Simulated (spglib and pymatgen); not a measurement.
**ZrRe$_{2}$: a form to analyse**

```yaml
crystal:
  lattice:
    - [5.28464, 0.00000, 0.00000]
    - [-2.64232, 4.57663, 0.00000]
    - [0.00000, 0.00000, 8.65683]
  atoms:
    - { symbol: Zr, position: [0.33333, 0.66667, 0.43865] }
    - { symbol: Zr, position: [0.66667, 0.33333, 0.56135] }
    - { symbol: Zr, position: [0.66667, 0.33333, 0.93865] }
    - { symbol: Zr, position: [0.33333, 0.66667, 0.06135] }
    - { symbol: Re, position: [0.65713, 0.82856, 0.75000] }
    - { symbol: Re, position: [0.34287, 0.17144, 0.25000] }
    - { symbol: Re, position: [0.82856, 0.65713, 0.25000] }
    - { symbol: Re, position: [0.17144, 0.34287, 0.75000] }
    - { symbol: Re, position: [0.17144, 0.82856, 0.75000] }
    - { symbol: Re, position: [0.82856, 0.17144, 0.25000] }
    - { symbol: Re, position: [0.00000, 0.00000, 0.50000] }
    - { symbol: Re, position: [0.00000, 0.00000, 0.00000] }
```

Write the same structure as an XYZ file.


```xyz
12
Lattice="5.2846 0.0000 0.0000 -2.6423 4.5766 0.0000 0.0000 0.0000 8.6568" Properties=species:S:1:pos:R:3 pbc="T T T"
Zr     0.0000     3.0511     3.7973
Zr     2.6423     1.5255     4.8595
Zr     2.6423     1.5255     8.1257
Zr     0.0000     3.0511     0.5311
Re     1.2834     3.7920     6.4926
Re     1.3590     0.7846     2.1642
Re     2.6423     3.0074     2.1642
Re     0.0000     1.5692     6.4926
Re    -1.2834     3.7920     6.4926
Re     3.9257     0.7846     2.1642
Re     0.0000     0.0000     4.3284
Re     0.0000     0.0000     0.0000
```

Coordinates from mp-12109 of the Materials Project (computed, not measured). By spglib and pymatgen, symprec 0.01 Å.
